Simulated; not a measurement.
# Lattice dynamics of BaAlPb (built on the sites of a database entry of BaAlGe), part 3 of 3

Wanted: phonon frequencies of BaAlPb (built on the sites of a database entry of BaAlGe) and what follows from them.

DFT PBEsol, scalar-relativistic, plane waves, PAW.

So far. Step 3 (Relaxing to small forces for the phonons): The forces vanish by symmetry and the pressure is -0.001 GPa, within the tolerances set. The cell now holds 32.48 Å³/atom. Step 4 (Zone-centre response): Before it was imposed, the acoustic sum rule was missed by 6.8e-5 eV/Å². Small misses are needed for a sound result but don't prove that mesh and cutoff are converged. The relaxed cell has a = 4.722, c = 5.046 Å (conventional setting).

The structure was built from a prototype and need not be the compound's stable phase.

**5. Phonons on a q mesh (continued)**

The partial phonon density of states has structure finer than the step of the table below, so its rows give means over 10 cm⁻¹, whole bins alone (the curve runs from -104 to 295 cm⁻¹). Peaks (cm⁻¹: height): Al -88.5: 0.0329, 272.7: 0.158; Ba 74.6: 0.176, 97.2: 0.0432; Pb 37.0: 0.0581, 52.0: 0.0574, 77.1: 0.0288, 97.2: 0.0612, 272.7: 0.0114.

Phonopy on the run's constants, 13x13x11 mesh, Gaussian sigma 2.8 cm-1. Interpolated from a 2×2×2 q mesh. Table of partial phonon density of states by wavenumber; means over each step; values in 1/cm⁻¹/cell:

```
wavenumber (cm⁻¹)       Al       Ba       Pb
              -90   0.0264   2.1e-4  0.00285
              -80   0.0211   3.6e-4  0.00330
              -70   0.0199   6.5e-4  0.00413
              -60   0.0118   3.6e-4  0.00226
              -50  0.00272   4.0e-5   2.8e-4
              -40   1.0e-4        0   4.7e-6
              -30        0        0        0
              -20        0        0        0
              -10   3.5e-7   3.0e-6   5.6e-6
                0   1.2e-5   6.0e-5   9.4e-5
               10   1.0e-4   4.9e-4   7.8e-4
               20   5.2e-4  0.00227  0.00668
               30  0.00284  0.00735   0.0355
               40  0.00585   0.0101   0.0474
               50  0.00541  0.00627   0.0485
               60  0.00338  0.00609   0.0328
               70  0.00157   0.0919   0.0185
               80  0.00289    0.115   0.0255
               90  0.00247   0.0332   0.0190
              100  0.00237   0.0248   0.0395
              110   2.6e-5   3.4e-4   9.1e-4
              120        0        0        0
              130        0        0        0
              140        0        0        0
              150        0        0        0
              160        0        0        0
              170        0        0        0
              180        0        0        0
              190        0        0        0
              200        0        0        0
              210        0        0        0
              220        0        0        0
              230        0        0        0
              240        0        0        0
              250   1.4e-4        0   2.3e-6
              260   0.0283   7.4e-5  0.00109
              270    0.128   4.7e-4  0.00855
              280   0.0305   8.5e-5  0.00250
              290   3.9e-5        0   3.6e-6
```

Symmetry leaves 4 wavevectors to solve. The lowest mode among them, the acoustic zeros apart, lies at q = (0, -0.5, -0.5) and is imaginary, 93.7i cm⁻¹, so the energy falls along it.

**6. Another isotope, element Ba, natural mass 137.327 amu**

An isotope changes the mass and not the force constants, so no new electronic calculation is needed; the shifts show which modes move this element.

The same force constants with the mass of Ba changed from 137.327 to 133.905 u (phonopy, no LO-TO term). Both lists are sorted by frequency; levels can cross, so a row need not hold one and the same mode. Modes under 3 cm⁻¹ are left out. Isotope shifts, by row:

```
          q  rank  natural mass (cm⁻¹)  changed mass (cm⁻¹)
      0 0 0     1               -71.11               -71.16
      0 0 0     5                84.96                85.64
      0 0 0     6                84.96                85.64
      0 0 0     7                99.92                100.7
      0 0 0     8                  277                  277
      0 0 0     9                  277                  277
   0 0 -0.5     1               -88.38               -88.38
   0 0 -0.5     2                51.19                51.19
   0 0 -0.5     3                51.19                51.19
   0 0 -0.5     4                62.33                62.33
   0 0 -0.5     5                73.31                74.24
   0 0 -0.5     6                73.31                74.24
   0 0 -0.5     7                89.26                90.39
   0 0 -0.5     8                  276                  276
   0 0 -0.5     9                  276                  276
   0 -0.5 0     1               -60.03               -60.06
   0 -0.5 0     2                47.29                47.29
   0 -0.5 0     3                49.79                49.79
   0 -0.5 0     4                70.96                 71.8
   0 -0.5 0     5                74.72                75.65
   0 -0.5 0     6                 86.2                87.26
   0 -0.5 0     7                98.14                98.22
   0 -0.5 0     8                  269                  269
   0 -0.5 0     9                269.4                269.4
0 -0.5 -0.5     1               -93.69               -93.69
0 -0.5 -0.5     2                28.24                28.27
0 -0.5 -0.5     3                53.46                53.46
0 -0.5 -0.5     4                70.74                71.64
0 -0.5 -0.5     5                75.58                76.28
0 -0.5 -0.5     6                81.14                82.08
0 -0.5 -0.5     7                  101                101.3
0 -0.5 -0.5     8                264.9                264.9
0 -0.5 -0.5     9                269.7                269.7
```

A mode of this element alone would shift by +1.27 %. The highest zone-centre frequency without the field goes from 277.0 to 277.0 cm⁻¹ (+0.0 %).

**7. Isotope substitution, element Pb, natural mass 207.2 amu**

The same for Pb, from 207.20 to 203.97 u.

The same force constants with the mass of Pb changed from 207.200 to 203.973 u (phonopy, no LO-TO term). Both lists are sorted by frequency; levels can cross, so a row need not hold one and the same mode. Modes under 3 cm⁻¹ are left out. Isotope shifts, by row:

```
          q  rank  natural mass (cm⁻¹)  changed mass (cm⁻¹)
      0 0 0     1               -71.11               -71.24
      0 0 0     5                84.96                85.19
      0 0 0     6                84.96                85.19
      0 0 0     7                99.92                100.1
      0 0 0     8                  277                277.2
      0 0 0     9                  277                277.2
   0 0 -0.5     1               -88.38               -88.55
   0 0 -0.5     2                51.19                51.55
   0 0 -0.5     3                51.19                51.55
   0 0 -0.5     4                62.33                 62.7
   0 0 -0.5     5                73.31                73.31
   0 0 -0.5     6                73.31                73.31
   0 0 -0.5     7                89.26                89.26
   0 0 -0.5     8                  276                276.2
   0 0 -0.5     9                  276                276.2
   0 -0.5 0     1               -60.03               -60.12
   0 -0.5 0     2                47.29                47.59
   0 -0.5 0     3                49.79                50.14
   0 -0.5 0     4                70.96                   71
   0 -0.5 0     5                74.72                74.72
   0 -0.5 0     6                 86.2                86.21
   0 -0.5 0     7                98.14                98.86
   0 -0.5 0     8                  269                269.2
   0 -0.5 0     9                269.4                269.4
0 -0.5 -0.5     1               -93.69               -93.71
0 -0.5 -0.5     2                28.24                28.44
0 -0.5 -0.5     3                53.46                53.84
0 -0.5 -0.5     4                70.74                70.74
0 -0.5 -0.5     5                75.58                75.73
0 -0.5 -0.5     6                81.14                81.18
0 -0.5 -0.5     7                  101                101.6
0 -0.5 -0.5     8                264.9                265.1
0 -0.5 -0.5     9                269.7                269.7
```

A mode of this element alone would shift by +0.79 %. The highest zone-centre frequency without the field goes from 277.0 to 277.2 cm⁻¹ (+0.1 %).

**8. Outcome**

```yaml
space_group_after_relaxation_within_0p01_a: P-6m2
volume_per_atom: 32.5 Å³
electronic_character: no gap on this mesh
highest_optical_mode_at_the_zone_centre_no_lo_to_term: 277 cm⁻¹
lowest_optical_zone_centre_mode: -71.1 cm⁻¹
lowest_mode_on_the_q_mesh_acoustic_modes_at_gamma_apart: -93.7 cm⁻¹
highest_frequency_on_the_path_or_at_a_solved_wavevector: 277 cm⁻¹
imaginary_modes_on_the_2x2x2_q_mesh: yes
```

In words: Modes are clearly imaginary (beyond 10i cm⁻¹) at 4 of the 4 irreducible wavevectors, most at q = (0, -0.5, -0.5) (93.7i cm⁻¹), so this structure is not a minimum of the energy. The optical modes at Γ span -71 to 277 cm⁻¹ (negative means imaginary). The highest mode in this list at Γ, 277.0 cm⁻¹, is mostly motion of Al (90 % of the kinetic energy). With no gap, or one that is small against the smearing, the frequencies hang on the k mesh and the smearing, most of all near Kohn anomalies. The phonon runs are without spin polarisation, although the cell has an odd electron count. Spin-orbit coupling is left out, which can matter for the heavy elements here. The starting cell was built on a prototype and not taken from a measurement, so the phase need not exist. These are harmonic frequencies at zero temperature: anharmonic shifts, linewidths and thermal expansion are left out.

Wall times in the study that this comes from, which may hold more runs than are used here (PBEsol, BaAlPb, cutoff 420 eV), all on 8 threads of Intel Xeon 6975P-C (Granite Rapids), shared host:

| run | atoms | k-mesh | q-mesh | runs | wall time |
| --- | --- | --- | --- | --- | --- |
| SCF | 3 | 6×6×4 | – | 1 | 0.5 s |
| cell relaxation | 3 | 9×9×8 | – | 1 | 5.5 s |
| cell relaxation | 3 | 10×10×8 | – | 1 | 4.5 s |
| DFPT phonons | 3 | 10×10×8 | – | 1 | 20 s |
| DFPT phonons | 3 | 10×10×8 | 2×2×2 | 1 | 67 s |
| SCF | 6 | 8×8×8 | – | 8 | 3.7 to 3.8 s each |
| cell relaxation | 6 | 8×8×8 | – | 2 | 12 to 34 s each |
| DFPT phonons | 6 | 8×8×8 | – | 1 | 1.9 min |
| SCF | 6 | 9×9×4 | – | 8 | 1.6 to 1.7 s each |
| cell relaxation | 6 | 9×9×4 | – | 2 | 6.2 to 11 s each |
| DFPT phonons | 6 | 9×9×4 | – | 1 | 42 s |

[Logs are printed without paths, hosts, clocks, repeated set-up lines and the standing remarks that a program may print on its own settings, such as how far it seeks lower states.]

[Hosts, paths, dates, database ids (printed as entryN), source tags and the programs' standing remarks are cut or masked in the printed files.]
